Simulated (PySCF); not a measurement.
Mg(Et)(GeH3) (C₂H₈GeMg), SMILES C[CH2][Mg][GeH3]. Atoms are numbered in the order given.

```xyz
12

Mg     0.5036    -0.5671    -0.2520
C      1.6887    -1.8919    -1.3940
C      1.5865    -1.7472    -2.9226
H      1.4261    -2.9260    -1.0992
H      2.7422    -1.7675    -1.0776
H      1.8859    -0.7415    -3.2663
H      0.5577    -1.9110    -3.2883
H      2.2290    -2.4667    -3.4638
Ge    -0.9562     1.0645     1.1456
H     -1.0009     0.7334     2.6641
H     -0.4885     2.5460     1.0840
H     -2.4490     1.1091     0.7132
```

Coordinates come from a B3LYP-D3(BJ)/def2-SVP optimisation. The structure was generated by enumeration; whether it is a known compound was not checked. Other conformers were not sampled.

Calculation: PBE/pcSseg-1 (PySCF).

GIAO shieldings, no solvent; atoms alike by connectivity are averaged. δ = σ(ref) − σ: ¹³C against TMS (σ = 182.0 ppm); ¹H against TMS (σ = 31.49 ppm); ⁷³Ge against GeH4 (σ = 1614.4 ppm), references at their B3LYP-D3(BJ)/def2-TZVP geometries, non-relativistic.

```tsv
nucleus	atoms	count	δ (ppm)
¹³C	C3	1	17.0
¹³C	C2	1	7.8
¹H	H10, H11, H12	3	3.17
¹H	H6, H7, H8	3	1.66
¹H	H4, H5	2	0.50
⁷³Ge	Ge9	1	-144.8
```
